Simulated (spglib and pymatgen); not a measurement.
Simulated powder pattern, Co Kα, λ = 1.79026 Å (kinematic, ideal powder, no thermal factors, no anomalous dispersion; the 14 strongest lines at most, above 1 %, up to 2θ = 90°):

```tsv
2θ (°)	I/Imax (%)
16.36	37
21.63	23
21.75	30
31.82	100
31.88	62
32.08	25
33.08	34
33.12	34
33.20	16
40.75	25
40.95	20
68.86	20
69.40	16
69.51	17
```

Which structure gives this pattern?
(A) CuNi2(PO4)2, P2₁/c (No. 14), a = 4.7305 Å, b = 9.5785 Å, c = 7.9845 Å, α = γ = 90.00°, β = 125.84°
(B) V2Ni(PO5)2, P2₁/c (No. 14), a = 7.2491 Å, b = 7.2260 Å, c = 7.3207 Å, α = γ = 90.00°, β = 119.82°
(C) BaV2(P2O7)2, P-1 (No. 2), a = 6.2620 Å, b = 6.3809 Å, c = 8.0633 Å, α = 96.44°, β = 101.24°, γ = 105.91°
(D) VZn2P2O9, I4cm (No. 108), a = b = 9.0450 Å, c = 9.2180 Å, α = β = γ = 90.00°

B, V2Ni(PO5)2, P2₁/c (No. 14), a = 7.2491 Å, b = 7.2260 Å, c = 7.3207 Å, α = γ = 90.00°, β = 119.82°

Other candidates: CuNi2(PO4)2, DFT-relaxed, Materials Project mp-510642; VZn2P2O9, DFT-relaxed, Materials Project mp-556898; BaV2(P2O7)2, DFT-relaxed, Materials Project mp-557348.

Structure: Materials Project mp-646633, relaxed with DFT. By spglib and pymatgen, symprec 0.01 Å.
